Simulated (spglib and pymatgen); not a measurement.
## EuCuAs: one structure

```
EuCuAs
1.0
    4.19879     0.00000     0.00000
   -2.09940     3.63626     0.00000
    0.00000     0.00000     8.33400
Eu Cu As
2 2 2
Direct
  0.00000   0.00000   0.50000
  0.00000   0.00000   0.00000
  0.66667   0.33333   0.25000
  0.33333   0.66667   0.75000
  0.33333   0.66667   0.25000
  0.66667   0.33333   0.75000
```

**Question.** Give the reciprocal lattice vectors (with 2π) and the volume of the Brillouin zone.

**Answer.** rows in 1/Å:
```
1.4964  0.8640  0.0000
0.0000  1.7279  0.0000
0.0000  0.0000  0.7539
```

Zone volume 1.949 Å⁻³.

**Question.** How many irreducible k-points remain of a Γ-centred 6×6×3 mesh, with time reversal?

**Answer.** 14 of 108.

The structure is the DFT-relaxed one (GGA, GGA+U or r2SCAN) of Materials Project entry mp-22277. Worked out with spglib and pymatgen to 0.01 Å.
